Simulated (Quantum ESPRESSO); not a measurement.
Quantum ESPRESSO is run on SiO2 (P2_1, 12 atoms in the cell), and the run fails. The aim is a self-consistent single point with DFT, PBEsol, plane waves, GBRV 1.5 ultrasoft (PBESOL) pseudopotentials.

Cell that was meant: a = 4.8085 Å, b = 7.9769 Å, c = 4.8809 Å, α = 90.00°, β = 118.37°, γ = 90.00°.

Part of the input:

```fortran
   ecutwfc = 40,
   ecutrho = 200,
   occupations = 'smearing',
   smearing = 'marzari',
   degauss = 0.00147,
/
&electrons
```

Log, with long lists cut:

```
 %%%%%%%%%%%%%%%%%%%%%%%%%%%%%%%%%%%%%%%%%%%%%%%%%%%%%%%%%%%%%%%%%%%%%%%%%%%%%%
     Error in routine  set_occupations (1):
      smearing marzari unknown
 %%%%%%%%%%%%%%%%%%%%%%%%%%%%%%%%%%%%%%%%%%%%%%%%%%%%%%%%%%%%%%%%%%%%%%%%%%%%%%

     stopping ...
```

Problem. From the messages shown, name the fault and mend the input.

Solution. The fault is a value that the program does not know. The key takes a closed list of words, and names differ between codes. To fix it, use one of the words that the key accepts. The program stopped before any SCF iteration.

An input that runs soundly differs in these lines (not the only fix; some lines may just follow from the change or write a value another way):
```diff
-   smearing = 'marzari',
+   smearing = 'gaussian',
```

With that input, the run converged in 11 iterations: free energy E − TS -4045.5571 eV; top of the valence band (on the code's own zero) 1.59 eV; gap on the k-point mesh 6.06 eV; pressure 17.88 GPa; largest force (vector length) 1.234 eV/Å (DFT, PBEsol, plane waves, GBRV 1.5 ultrasoft (PBESOL) pseudopotentials).

On the sound input: the starting cell comes from a database of computed structures (which also holds hypothetical and non-ambient phases and stackings), without a prior relaxation at this level. Its lattice was rescaled by a random factor within 2.5 % of one. With a pressure of about 18 GPa the cell is away from its equilibrium volume at this level. Forces in this geometry exceed 1 eV/Å.
